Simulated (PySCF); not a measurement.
Gas-phase reaction: Sn(OH)2 + 4 H = SnH4 + 2 OH

Computed with PySCF and rigid-rotor harmonic-oscillator thermochemistry at 1 bar. † marks an energy on the PBE0/def2-TZVP geometry and frequencies. CCSD(T) freezes the core. Open shells (unrestricted): H (multiplicity 2), OH (multiplicity 2, electronic degeneracy 4); the rest are closed-shell singlets. Spin-orbit splitting is ignored; it lowers the true energy and changes the entropy of OH. Sn: scalar-relativistic def2 core potential, no spin-orbit coupling. Sn(OH)2: computed as isolated molecules; such fragments, hydroxides, amides, oligomers or adducts are transient or little studied in the gas. CCSD(T) isn't extrapolated to the basis-set limit; its ΔH°(298 K) is -293.4 kJ in def2-SVP and -280.2 kJ in def2-TZVPP. The harmonic model lacks anharmonicity and excited electronic states, which grow with temperature; levels with a mode under 35 cm⁻¹ are left out. Internal rotation in Sn(OH)2 is treated as a harmonic vibration of one conformer, which makes the entropy rough.

ΔH° and ΔS° at 298 K: BLYP/def2-TZVP† -230 kJ, -157 J/K; CCSD(T)/def2-SVP† -293 kJ, -157 J/K; CCSD(T)/def2-TZVPP† -280 kJ, -157 J/K; HF/def2-TZVP† -298 kJ, -157 J/K; M06-2X/def2-TZVP† -217 kJ, -157 J/K.

Question: With the heat capacities included, give log10 K (1 bar) at 500, 1000, 1200, 2000, 2500 K from BLYP/def2-TZVP†, CCSD(T)/def2-SVP†, CCSD(T)/def2-TZVPP†, HF/def2-TZVP†, M06-2X/def2-TZVP†.

Answer: 
| T (K) | BLYP/def2-TZVP† | CCSD(T)/def2-SVP† | CCSD(T)/def2-TZVPP† | HF/def2-TZVP† | M06-2X/def2-TZVP† |
|---|---|---|---|---|---|
| 500 | 15.5 | 22.2 | 20.8 | 22.6 | 14.2 |
| 1000 | 2.7 | 6.0 | 5.4 | 6.3 | 2.1 |
| 1200 | 0.5 | 3.3 | 2.7 | 3.5 | -0.1 |
| 2000 | -4.1 | -2.5 | -2.8 | -2.3 | -4.5 |
| 2500 | -5.6 | -4.2 | -4.5 | -4.1 | -5.8 |
